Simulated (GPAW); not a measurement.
# Screening of a field by 2H-HfI2 monolayer, part 2 of 2

Wanted: the out-of-plane polarisability of 2H-HfI2 monolayer.

GPAW 26.7.0; GPAW, PAW setups; layer in a repeated cell with vacuum, relaxation of atoms and in-plane cell (the session's first sound run).

So far, dipole along the normal (e·Å): step 2 (relaxation) -2.6e-4; step 3 (plane waves, PBE) 1.8e-4; step 4 (field on) -0.0849.

### Step 5. In a field

File run.py:

```python
import json
import numpy as np
from ase import Atoms
from gpaw import GPAW, PW
from gpaw.external import ConstantElectricField

slab = Atoms(
    ['I', 'Hf', 'I'],
    positions=[
        [0.00000, 2.17711, 9.00000],
        [-0.00000, 0.00000, 10.94996],
        [0.00000, 2.17711, 12.89990]],
    cell=[[3.77086, -0.0, 0.0], [-1.88543, 3.26565, 0.0], [0.0, 0.0, 21.8999]],
    pbc=[True, True, False])

slab.calc = GPAW(mode=PW(400), xc='PBE', kpts={'size': (9, 9, 1), 'gamma': True},
                 occupations={'name': 'fermi-dirac', 'width': 0.05}, nbands='160%',
                 convergence={'density': 1e-05}, maxiter=200,
                 poissonsolver={'dipolelayer': 'xy'},
                 external=ConstantElectricField(-0.1, [0, 0, 1]),
                 symmetry={'tolerance': 1e-3}, txt='slab.txt')
result = {}
energy = slab.get_potential_energy()
fermi = slab.calc.get_fermi_level()
v = slab.calc.get_electrostatic_potential().mean((0, 1)) - fermi
n = slab.calc.get_pseudo_density().mean((0, 1))
L = slab.cell[2, 2]
z = np.arange(len(v)) * L / len(v)
low, high = slab.positions[:, 2].min(), slab.positions[:, 2].max()
below, above = np.interp([low - 6.8, high + 6.8], z, v)
slopes = [np.interp(x, z, np.gradient(v, z)) for x in (low - 6.8, high + 6.8)]
eps = np.array([[slab.calc.get_eigenvalues(k, s) for k in range(len(slab.calc.get_ibz_k_points()))]
                for s in range(slab.calc.get_number_of_spins())]) - fermi
top, bottom = eps[eps < 0].max(), eps[eps > 0].min()
dipole = slab.get_dipole_moment()[2]
print(f'energy {energy:.4f} eV, Fermi level {fermi:.4f} eV, dipole {dipole:.5f} e A')
print(f'potential 6.8 A off the faces, from the Fermi level: lower {below:.4f} eV, upper {above:.4f} eV')
print(f'slope of the potential there: lower {slopes[0]:.5f}, upper {slopes[1]:.5f} eV/A')
print(f'nearest levels on the mesh: {top:.4f} and {bottom:.4f} eV')
print('magnetic moment', round(slab.get_magnetic_moment(), 3))
result.update(energy=energy, fermi=fermi, dipole=dipole, below=below, above=above, slopes=slopes, edges=[top, bottom],
              z=z.tolist(), v=v.tolist(), n=n.tolist(), positions=slab.positions.tolist(),
              forces=slab.get_forces(apply_constraint=False).tolist(), moments=slab.get_magnetic_moments().tolist())
json.dump(result, open('result.json', 'w'))
```

The run is started by

```sh
OMP_NUM_THREADS=1 OPENBLAS_NUM_THREADS=1 python run.py
```

Run time: 68 s. Hardware: 1 thread of AMD EPYC 7B13 (Zen 3), shared host; peak memory 0.3 GiB.

Numbers from this step:

```
dipole along the normal                                         : -0.04243 e·Å
levels nearest the Fermi level on the mesh                      : -0.3645, 0.4402 eV from the Fermi level
potential below the slab, the applied field's own ramp left out : 2.545 eV from the Fermi level
potential above the slab, the applied field's own ramp left out : 3.169 eV from the Fermi level
```

The electrostatic potential energy of an electron (without an applied field's), less the Fermi level, planar mean by z:

```
z (Å)  electrostatic potential energy of an electron (without an applied field's), less the Fermi level, planar mean (eV)
  0.0                                                                                                                2.86
  0.5                                                                                                                2.55
  1.0                                                                                                                2.55
  1.5                                                                                                                2.55
  2.0                                                                                                                2.55
  2.5                                                                                                                2.55
  3.0                                                                                                                2.55
  3.5                                                                                                                2.55
  4.0                                                                                                                2.55
  4.5                                                                                                                2.55
  5.0                                                                                                                2.54
  5.5                                                                                                                2.54
  6.0                                                                                                                2.53
  6.5                                                                                                                2.50
  7.0                                                                                                                2.37
  7.5                                                                                                                1.80
  8.0                                                                                                              -0.704
  8.5                                                                                                               -9.72
  9.0                                                                                                               -20.5
  9.5                                                                                                               -10.6
 10.0                                                                                                               -4.60
 10.5                                                                                                               -10.4
 11.0                                                                                                               -16.4
 11.5                                                                                                               -8.45
 12.0                                                                                                               -4.55
 12.5                                                                                                               -12.9
 13.0                                                                                                               -19.5
 13.5                                                                                                               -6.66
 14.0                                                                                                               0.656
 14.5                                                                                                                2.58
 15.0                                                                                                                3.02
 15.5                                                                                                                3.13
 16.0                                                                                                                3.16
 16.5                                                                                                                3.17
 17.0                                                                                                                3.17
 17.5                                                                                                                3.17
 18.0                                                                                                                3.17
 18.5                                                                                                                3.17
 19.0                                                                                                                3.17
 19.5                                                                                                                3.17
 20.0                                                                                                                3.17
 20.5                                                                                                                3.17
 21.0                                                                                                                3.17
 21.5                                                                                                                3.16
```

The dipole is now -0.0424 e Å, against 1.8e-4 in the run without a field.

### Step 6. Field on

run.py: that of step 5 with these lines changed.

```diff
@@ -19,3 +19,3 @@
                  poissonsolver={'dipolelayer': 'xy'},
-                 external=ConstantElectricField(-0.1, [0, 0, 1]),
+                 external=ConstantElectricField(-0.05, [0, 0, 1]),
                  symmetry={'tolerance': 1e-3}, txt='slab.txt')
```

Run time: 62 s. Hardware: 1 thread; peak memory 0.3 GiB.

Electrostatic potential energy of an electron (without an applied field's), less the Fermi level, planar mean against z:

```csv
z (Å),"electrostatic potential energy of an electron (without an applied field's), less the Fermi level, planar mean (eV)"
0,2.86
1,2.70
2,2.70
3,2.70
4,2.70
5,2.70
6,2.69
7,2.52
8,-0.572
9,-20.4
10,-4.56
11,-16.4
12,-4.60
13,-19.5
14,0.520
15,2.87
16,3.00
17,3.01
18,3.01
19,3.01
20,3.01
21,3.01
```

### Step 7. Field on

run.py: that of step 6 with these lines changed.

```diff
@@ -19,3 +19,3 @@
                  poissonsolver={'dipolelayer': 'xy'},
-                 external=ConstantElectricField(-0.05, [0, 0, 1]),
+                 external=ConstantElectricField(0.05, [0, 0, 1]),
                  symmetry={'tolerance': 1e-3}, txt='slab.txt')
```

Run time: 62 s. Hardware: 1 thread; peak memory 0.3 GiB.

### Step 8. In a field

run.py: that of step 7 with these lines changed.

```diff
@@ -19,3 +19,3 @@
                  poissonsolver={'dipolelayer': 'xy'},
-                 external=ConstantElectricField(0.05, [0, 0, 1]),
+                 external=ConstantElectricField(0.1, [0, 0, 1]),
                  symmetry={'tolerance': 1e-3}, txt='slab.txt')
```

Elapsed: 65 s, on 1 thread; peak memory 0.3 GiB.

The dipole is now 0.0424 e Å, against 1.8e-4 in the run without a field.

### Step 9. Field on

run.py: that of step 8 with these lines changed.

```diff
@@ -19,3 +19,3 @@
                  poissonsolver={'dipolelayer': 'xy'},
-                 external=ConstantElectricField(0.1, [0, 0, 1]),
+                 external=ConstantElectricField(0.2, [0, 0, 1]),
                  symmetry={'tolerance': 1e-3}, txt='slab.txt')
```

Run time: 65 s. Hardware: 1 thread; peak memory 0.3 GiB.

Electrostatic potential energy of an electron (without an applied field's), less the Fermi level, planar mean against z:

```
z (Å)  electrostatic potential energy of an electron (without an applied field's), less the Fermi level, planar mean (eV)
  0.0                                                                                                                2.86
  0.5                                                                                                                3.49
  1.0                                                                                                                3.49
  1.5                                                                                                                3.49
  2.0                                                                                                                3.49
  2.5                                                                                                                3.49
  3.0                                                                                                                3.49
  3.5                                                                                                                3.49
  4.0                                                                                                                3.49
  4.5                                                                                                                3.49
  5.0                                                                                                                3.48
  5.5                                                                                                                3.48
  6.0                                                                                                                3.47
  6.5                                                                                                                3.43
  7.0                                                                                                                3.28
  7.5                                                                                                                2.67
  8.0                                                                                                              0.0924
  8.5                                                                                                               -9.04
  9.0                                                                                                               -20.0
  9.5                                                                                                               -10.2
 10.0                                                                                                               -4.35
 10.5                                                                                                               -10.3
 11.0                                                                                                               -16.4
 11.5                                                                                                               -8.60
 12.0                                                                                                               -4.83
 12.5                                                                                                               -13.3
 13.0                                                                                                               -20.0
 13.5                                                                                                               -7.36
 14.0                                                                                                              -0.155
 14.5                                                                                                                1.70
 15.0                                                                                                                2.11
 15.5                                                                                                                2.21
 16.0                                                                                                                2.23
 16.5                                                                                                                2.24
 17.0                                                                                                                2.24
 17.5                                                                                                                2.24
 18.0                                                                                                                2.24
 18.5                                                                                                                2.24
 19.0                                                                                                                2.24
 19.5                                                                                                                2.24
 20.0                                                                                                                2.24
 20.5                                                                                                                2.24
 21.0                                                                                                                2.24
 21.5                                                                                                                2.26
```

The dipole is now 0.0849 e Å, against 1.8e-4 in the run without a field.

### Step 10. Field on

run.py: that of step 9 with these lines changed.

```diff
@@ -19,3 +19,3 @@
                  poissonsolver={'dipolelayer': 'xy'},
-                 external=ConstantElectricField(0.2, [0, 0, 1]),
+                 external=ConstantElectricField(0.3, [0, 0, 1]),
                  symmetry={'tolerance': 1e-3}, txt='slab.txt')
```

It took 65 s on 1 thread; peak memory 0.3 GiB.

The electrostatic potential energy of an electron (without an applied field's), less the Fermi level, planar mean by z:

```csv
z (Å),"electrostatic potential energy of an electron (without an applied field's), less the Fermi level, planar mean (eV)"
0,2.87
1,3.81
2,3.81
3,3.81
4,3.81
5,3.81
6,3.79
7,3.59
8,0.361
9,-19.8
10,-4.26
11,-16.4
12,-4.92
13,-20.2
14,-0.422
15,1.82
16,1.93
17,1.93
18,1.93
19,1.93
20,1.94
21,1.93
```

The dipole is now 0.128 e Å, against 1.8e-4 in the run without a field.

### Step 11. The series

The members are put on one axis.

This step: induced dipole against applied field (GPAW 26.7.0).

Dipole along the normal against field:

```
field (V/Å)  dipole along the normal (e·Å)
     -0.200                        -0.0849
     -0.100                        -0.0424
     -0.050                        -0.0212
      0.000                         1.8e-4
      0.050                         0.0212
      0.100                         0.0424
      0.200                         0.0849
      0.300                          0.128
```

### Step 12. A changed run

One more run, with changed settings.

This step: GPAW, PAW setups; slab in vacuum (GPAW 26.7.0).

run.py: that of step 10 with these lines changed.

```diff
@@ -4,3 +4,2 @@
 from gpaw import GPAW, PW
-from gpaw.external import ConstantElectricField
 
@@ -16,6 +15,5 @@
 slab.calc = GPAW(mode=PW(400), xc='PBE', kpts={'size': (9, 9, 1), 'gamma': True},
-                 occupations={'name': 'fermi-dirac', 'width': 0.05}, nbands='160%',
-                 convergence={'density': 1e-05}, maxiter=200,
+                 occupations={'name': 'fermi-dirac', 'width': 0.05}, nbands='80%',
+                 convergence={'density': 1e-05}, maxiter=75,
                  poissonsolver={'dipolelayer': 'xy'},
-                 external=ConstantElectricField(0.3, [0, 0, 1]),
                  symmetry={'tolerance': 1e-3}, txt='slab.txt')
```

Wall time 0.92 s (1 thread); peak memory 0.11 GiB.

The run ended with an error.

The program's message: “ValueError: Too few bands! Electrons: 26.0, bands: 80%”

The change that led to it: nbands = "80 % of the filled bands".

### Step 13. Outcome

```yaml
work_function_both_faces_fermi_level_placed_in_the_gap_by_the_smearing: 2.86 eV
ionisation_energy_from_the_upper_face_highest_filled_level_on_the_mesh: 3.22 eV
electron_affinity_from_the_upper_face_lowest_empty_kohn_sham_level_on_the_mesh: 2.41 eV
dipole_along_the_normal: 1.8e-4 e Å, near the numerical noise
induced_dipole_per_field: 0.425 e Å per V/Å
out_of_plane_polarisability_per_area_alpha_eps_0_a: 6.24 Å
```

The field induces 0.425 e Å per V/Å, a polarisable thickness α/(ε0 A) of 6.24 Å beside 3.90 Å between the outermost nuclei. A perfect conductor would give the distance between its two image planes; a dielectric of thickness t gives t(1 - 1/ε). The levels nearest the Fermi level on the mesh lie 0.805 eV apart, so the slab is gapped there: the smearing puts the Fermi level inside the gap, and from either face the ionisation energy is the work function plus 0.36 eV. Both are Kohn-Sham levels on the mesh, and semilocal gaps are too small, so the affinity tends to come out too large and the ionisation energy too small. The induced dipole is linear in the field over this range. The starting lattice was a guess from atomic radii; the relaxation moved it by -7 %. With elements this heavy, spin-orbit coupling can move band edges by tenths of an eV. The layer's cell and atoms come from the relaxation; spin-orbit coupling and temperature are left out.

[Logs are printed without paths, hosts, clocks, repeated set-up lines and the standing remarks that a program may print on its own settings, such as how far it seeks lower states.]

[Hosts, paths, dates, database ids (printed as entryN), source tags and the programs' standing remarks are cut or masked in the printed files.]
